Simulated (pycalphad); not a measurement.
An equivalent pycalphad script:

```python
from pycalphad import Database, equilibrium, calculate, variables as v
import numpy as np
db = Database('COST507.tdb')
comps = ['MG', 'CU', 'AL', 'FE', 'VA']
phases = ['AL13FE4', 'AL2FE', 'AL5FE2', 'AL5FE4', 'ALCU_DELTA', 'ALCU_EPSILON', 'ALCU_ETA', 'ALCU_PRIME', 'ALCU_THETA', 'ALCU_ZETA', 'ALMG_BETA', 'ALMG_EPS', 'ALMG_GAMMA', 'BCC_B2', 'CUMG2', 'FCC_A1', 'GAMMA_D83', 'GAMMA_H', 'HCP_A3', 'LAVES_C15', 'LAVES_C36', 'LIQUID', 'QPHASE', 'SPHASE', 'TAU', 'VPHASE']
eq = equilibrium(db, comps, phases, {v.X('CU'): 0.01, v.X('AL'): 0.0072, v.X('FE'): 0.0026, v.T: np.arange(1650, 349, -40), v.P: 101325, v.N: 1}, output=['HM', 'SM'])
```

Computed with pycalphad from the COST 507 light-alloy database (1999), at 1 atm. No gas phase is included, though pure Mg would boil below 1650 K. These are 1990s assessments: newer ones move some temperatures and phases. The system is extrapolated from its subsystems; higher-order compounds may be missing. Phase fractions are per mole of atoms. Diffusion is slow at the low end, where real alloys seldom reach equilibrium.

Results at three of the temperatures:

```
T = 1090.00 K, P = 101325 Pa, N = 1 mol of atoms
G = -55155 J/mol, H = 31533 J/mol, S = 79.53 J/(mol K)  (SER reference)
chemical potentials (J/mol): Mg -54231, Cu -115163, Al -95731, Fe -60584
phase             fraction      x(Mg)      x(Cu)      x(Al)      x(Fe)
LIQUID              0.9963     0.9839     0.0100     0.0060   0.000116
BCC_B2              0.0037   0.000551   4.08e-05     0.3325     0.6669
```

```
T = 690.00 K, P = 101325 Pa, N = 1 mol of atoms
G = -28002 J/mol, H = 10116 J/mol, S = 55.24 J/(mol K)  (SER reference)
chemical potentials (J/mol): Mg -27451, Cu -55556, Al -58413, Fe -45817
phase             fraction      x(Mg)      x(Cu)      x(Al)      x(Fe)
HCP_A3              0.9739     0.9992   0.000192   0.000629   1.38e-09
LAVES_C15           0.0213     0.3353     0.4617     0.2030       none
BCC_B2              0.0049   9.87e-06   5.46e-05     0.4664     0.5336
```

```
T = 370.00 K, P = 101325 Pa, N = 1 mol of atoms
G = -12836 J/mol, H = 1281 J/mol, S = 38.15 J/(mol K)  (SER reference)
chemical potentials (J/mol): Mg -12291, Cu -40394, Al -39221, Fe -39224
phase             fraction      x(Mg)      x(Cu)      x(Al)      x(Fe)
HCP_A3              0.9721     1.0000   8.76e-08   5.31e-06      1e-14
LAVES_C15           0.0211     0.3333     0.4484     0.2182       none
BCC_B2              0.0052   1.26e-10   2.42e-09     0.4992     0.5008
CUMG2               0.0016     0.6667     0.3333       none       none
```

Changes of the phase set, refined by bisection:

```csv
T (K),phases above,phases below
1488.6,liquid,bcc + liquid
1146.3,bcc + liquid,ordered bcc (B2) + liquid
911.6,ordered bcc (B2) + liquid,ordered bcc (B2) + hcp + liquid
785.3,ordered bcc (B2) + hcp + liquid,ordered bcc (B2) + hcp + LAVES_C15 + liquid
761.2,ordered bcc (B2) + hcp + LAVES_C15 + liquid,ordered bcc (B2) + hcp + LAVES_C15
477.8,ordered bcc (B2) + hcp + LAVES_C15,ordered bcc (B2) + CUMG2 + hcp + LAVES_C15
```

Database names, with the compositions (at.%) that they take in these runs: LAVES_C15: Cu 45 Mg 33 Al 20-22; CUMG2: Mg 67 Cu 33. BCC_B2 is ordered bcc (B2); HCP_A3 is hcp. An entry "none" or "no" means that the model of the phase leaves that element out.
